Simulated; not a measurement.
**Converging the k-point mesh: MgSe (I4mm, 2 atoms in the cell)**

```
CELL_PARAMETERS angstrom
      0.00000     2.74365     2.74365
      2.74365     0.00000     2.74365
      2.74365     2.74365     0.00000
ATOMIC_POSITIONS crystal
  Mg 0.00911 0.00911 0.99089
  Se 0.50000 0.50000 0.50000
```

Method of the run: PBE (plane waves, PAW).

Base settings: basis.ecutwfc = 30.9 Ry; kpoints.mp_grid.grid = 8 8 8; hamiltonian.xc = pbe; hamiltonian.pseudopotentials = {kind: paw} (the program's default PAW files); scf.occupations.method = fermi_dirac; scf.occupations.width = 0.0015 Ry.

The second cell is the first with its lattice scaled by 0.98.

Only quantities that move along the ladder and can be compared are tabulated.

The count of work is k-points × plane waves × bands × iterations; it is no time. 

The starting cell has typed, rounded lattice constants, without a prior relaxation at this level. Its lattice was rescaled by up to half a per cent. One atom was moved a little off its site on purpose. The program's pressure includes its estimate of the finite-basis (Pulay) stress.

| kpoints.mp_grid.grid | free energy less the last step's (meV/atom) | energy of the compressed cell less the first (meV/atom) | pressure (GPa) | largest difference of a force vector from the last step's (eV/Å) | gap on the mesh (eV) | count of work / last |
|---|---|---|---|---|---|---|
| 2 2 2 | 802.63 | 73.81 | 7.18 | 0.046 | 1.446 | 0.0048 |
| 3 3 3 | 146.36 | 34.42 | 2.33 | 0.012 | 2.432 | 0.0072 |
| 4 4 4 | 34.16 | 24.90 | 1.17 | 0.004 | 1.761 | 0.016 |
| 5 5 5 | 8.94 | 22.52 | 0.88 | 0.001 | 2.190 | 0.025 |
| 6 6 6 | 2.59 | 21.85 | 0.80 | 0.000 | 1.789 | 0.042 |
| 7 7 7 | 0.80 | 21.66 | 0.78 | 0.000 | 2.001 | 0.056 |
| 8 8 8 | 0.26 | 21.60 | 0.77 | 0.000 | 1.793 | 0.071 |
| 9 9 9 | 0.09 | 21.58 | 0.77 | 0.000 | 1.920 | 0.090 |
| 10 10 10 | 0.03 | 21.58 | 0.77 | 0.000 | 1.793 | 0.12 |
| 11 11 11 | 0.01 | 21.57 | 0.77 | 0.000 | 1.878 | 0.15 |
| 12 12 12 | 0.00 | 21.57 | 0.77 | 0.000 | 1.793 | 0.20 |
| 13 13 13 | 0.00 | 21.57 | 0.77 | 0.000 | 1.854 | 0.24 |
| 15 15 15 | 0.00 | 21.57 | 0.77 | 0.000 | 1.839 | 0.35 |
| 16 16 16 | 0.00 | 21.57 | 0.77 | 0.000 | 1.793 | 0.42 |
| 18 18 18 | 0.00 | 21.57 | 0.77 | 0.000 | 1.793 | 0.58 |
| 20 20 20 | 0.00 | 21.57 | 0.77 | 0.000 | 1.793 | 0.77 |
| 22 22 22 | 0.00 | 21.57 | 0.77 | 0.000 | 1.793 | 1.0 |

Coarsest kpoints.mp_grid.grid that holds the forces within 0.01 eV/Å of the last step, with all finer ones: 4 4 4, at 0.016 of the last step's count of work; the step before is off by 0.012 eV/Å.

Coarsest kpoints.mp_grid.grid that holds the pressure within 0.2 GPa of the last step, with all finer ones: 5 5 5, at 0.025 of the last step's count of work; the step before is off by 0.40 GPa.

The energy difference between the two cells stays within 1 meV/atom of the last step's from 5 5 5 on, the total only from 7 7 7 on: much of the error is common to both cells and cancels.

The gap on the mesh jumps up and down from mesh to mesh; it is no smooth measure of convergence.

Keys are those of the program.
